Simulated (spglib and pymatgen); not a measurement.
NaVH2I2O9 in P2₁

Space group P2₁ (No. 4); a = 9.162 Å, b = 5.339 Å, c = 9.248 Å, α = γ = 90.00°, β = 110.54°

```tsv
atom	site	symmetry	x	y	z
Na	2a	1	0.9599	0.2418	0.1721
V	2a	1	0.2744	0.2171	0.1134
H	2a	1	0.1057	0.0486	0.5875
H	2a	1	0.0306	0.2135	0.6825
I	2a	1	0.3790	0.3996	0.8129
I	2a	1	0.6782	0.3254	0.5664
O	2a	1	0.2595	0.4521	0.9391
O	2a	1	0.4766	0.1455	0.0741
O	2a	1	0.7406	0.0927	0.3441
O	2a	1	0.4200	0.0575	0.5784
O	2a	1	0.1215	0.9407	0.3757
O	2a	1	0.3865	0.9720	0.2761
O	2a	1	0.1161	0.0478	0.0276
O	2a	1	0.2261	0.4285	0.2214
O	2a	1	0.1135	0.0864	0.6940
```

Generate every atomic position in the conventional cell.

30 atoms, in fractional coordinates:

```json
[
 {"atom": "Na", "x": "0.0401", "y": "0.7418", "z": "0.8279"},
 {"atom": "Na", "x": "0.9599", "y": "0.2418", "z": "0.1721"},
 {"atom": "V", "x": "0.2744", "y": "0.2171", "z": "0.1134"},
 {"atom": "V", "x": "0.7256", "y": "0.7171", "z": "0.8866"},
 {"atom": "H", "x": "0.1057", "y": "0.0486", "z": "0.5875"},
 {"atom": "H", "x": "0.8943", "y": "0.5486", "z": "0.4125"},
 {"atom": "H", "x": "0.0306", "y": "0.2135", "z": "0.6825"},
 {"atom": "H", "x": "0.9694", "y": "0.7135", "z": "0.3175"},
 {"atom": "I", "x": "0.3790", "y": "0.3996", "z": "0.8129"},
 {"atom": "I", "x": "0.6210", "y": "0.8996", "z": "0.1871"},
 {"atom": "I", "x": "0.3218", "y": "0.8254", "z": "0.4336"},
 {"atom": "I", "x": "0.6782", "y": "0.3254", "z": "0.5664"},
 {"atom": "O", "x": "0.2595", "y": "0.4521", "z": "0.9391"},
 {"atom": "O", "x": "0.7405", "y": "0.9521", "z": "0.0609"},
 {"atom": "O", "x": "0.4766", "y": "0.1455", "z": "0.0741"},
 {"atom": "O", "x": "0.5234", "y": "0.6455", "z": "0.9259"},
 {"atom": "O", "x": "0.2594", "y": "0.5927", "z": "0.6559"},
 {"atom": "O", "x": "0.7406", "y": "0.0927", "z": "0.3441"},
 {"atom": "O", "x": "0.4200", "y": "0.0575", "z": "0.5784"},
 {"atom": "O", "x": "0.5800", "y": "0.5575", "z": "0.4216"},
 {"atom": "O", "x": "0.1215", "y": "0.9407", "z": "0.3757"},
 {"atom": "O", "x": "0.8785", "y": "0.4407", "z": "0.6243"},
 {"atom": "O", "x": "0.3865", "y": "0.9720", "z": "0.2761"},
 {"atom": "O", "x": "0.6135", "y": "0.4720", "z": "0.7239"},
 {"atom": "O", "x": "0.1161", "y": "0.0478", "z": "0.0276"},
 {"atom": "O", "x": "0.8839", "y": "0.5478", "z": "0.9724"},
 {"atom": "O", "x": "0.2261", "y": "0.4285", "z": "0.2214"},
 {"atom": "O", "x": "0.7739", "y": "0.9285", "z": "0.7786"},
 {"atom": "O", "x": "0.1135", "y": "0.0864", "z": "0.6940"},
 {"atom": "O", "x": "0.8865", "y": "0.5864", "z": "0.3060"}
]
```

Coordinates from mp-1193007 of the Materials Project (computed, not measured). Analysis: spglib and pymatgen, 0.01 Å.
